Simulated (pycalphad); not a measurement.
Source of the numbers: pycalphad with the COST 507 light-alloy database (1999); pressure 1 atm. The data set is of 1999 and partly superseded. Diffusion is slow at the low end, where real alloys seldom reach equilibrium.

Al-31.96W (wt.%): equilibrium cooling sequence

```
T (°C)     phases above    phases below
-------  --------------  --------------
1277.9           LIQUID   AL4W + LIQUID
877 ± 1   AL4W + LIQUID   AL5W + LIQUID
696.4     AL5W + LIQUID  AL12W + LIQUID
660.4    AL12W + LIQUID  AL12W + FCC_A1
```

Changes were sought between steps of 40 K, so a narrower field can be missed.

Database names, with the compositions (at.%) that they take in these runs: AL4W: Al 80 W 20; AL5W: Al 83 W 17; AL12W: Al 92 W 8. FCC_A1 is fcc.
